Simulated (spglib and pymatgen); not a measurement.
Eu3Pd2 in R-3

Space group R-3, hexagonal axes (No. 148); a = 9.1482 Å, b = 9.1482 Å, c = 17.3132 Å, α = 90.00°, β = 90.00°, γ = 120.00°

```
atom  site  symmetry       x       y       z
----  ----  --------  ------  ------  ------
Eu      3b       -3.  0.0000  0.0000  0.5000
Eu      6c        3.  0.0000  0.0000  0.2965
Eu     18f         1  0.0124  0.2579  0.0936
Pd     18f         1  0.0222  0.6083  0.0659
```

### Question
Which tensor components does the point group allow?

### Answer
| Item | Result |
|---|---|
| Point group | -3 |
| Centre of inversion | yes |
| Chiral (Sohncke) group | no |
| Spontaneous polarisation | forbidden |
| Dielectric tensor | 2 independent; non-zero ε11, ε22, ε33 |
| Piezoelectric tensor | all zero |
| Elastic tensor | 7 independent; non-zero C11, C12, C13, C14, C15, C22, C23, C24, C25, C33, C44, C46, C55, C56, C66 |

(Cartesian frame: a along x, b in the xy plane; Voigt indices.)

The structure is the DFT-relaxed one (GGA, GGA+U or r2SCAN) of Materials Project entry mp-1105286. (spglib and pymatgen; tolerance 0.01 Å.)
